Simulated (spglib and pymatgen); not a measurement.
# Nb3AlFe8: one structure

A powder of Nb3AlFe8 is trigonal.

Simulated powder pattern, Cu Kα, λ = 1.54184 Å (kinematic, ideal powder, no thermal factors, no anomalous dispersion; the 18 strongest lines at most, above 1 %, up to 2θ = 90°):

```csv
2θ (°),I/Imax (%)
11.21,8.1
24.44,9.8
31.44,12
37.96,40
40.73,89
44.12,13
44.59,100
45.67,84
45.99,14
50.09,15
51.38,13
68.58,6.7
70.45,31
73.20,21
76.06,27
78.40,8.2
81.16,24
88.22,11
```

Question: Assign Miller indices and find the cell.

Answer: Centring P, a = 4.7405 Å, b = 4.7405 Å, c = 7.8930 Å, α = 90.00°, β = 90.00°, γ = 120.00°. Lines: 11.21° (0001), 24.44° (0 1 -1 1)+(1 0 -1 1), 31.44° (0 1 -1 2)+(1 0 -1 2), 37.96° (1 1 -2 0), 40.73° (1 0 -1 3)+(0 1 -1 3), 44.12° (2 0 -2 0), 44.59° (1 1 -2 2), 45.67° (2 0 -2 1)+(0 2 -2 1), 45.99° (0004), 50.09° (0 2 -2 2)+(2 0 -2 2), 51.38° (1 0 -1 4)+(0 1 -1 4), 68.58° (3 0 -3 0), 70.45° (2 1 -3 3)+(1 2 -3 3), 73.20° (0 3 -3 2)+(3 0 -3 2), 76.06° (0 2 -2 5)+(2 0 -2 5), 78.40° (2 1 -3 4)+(1 2 -3 4), 81.16° (2 2 -4 0), 88.22° (2 0 -2 6)+(0 2 -2 6). The structure behind the pattern has space group P3m1 (No. 156); the lines alone need not fix it.

Structure: Materials Project mp-1220667, relaxed with DFT. (spglib and pymatgen; tolerance 0.01 Å.)
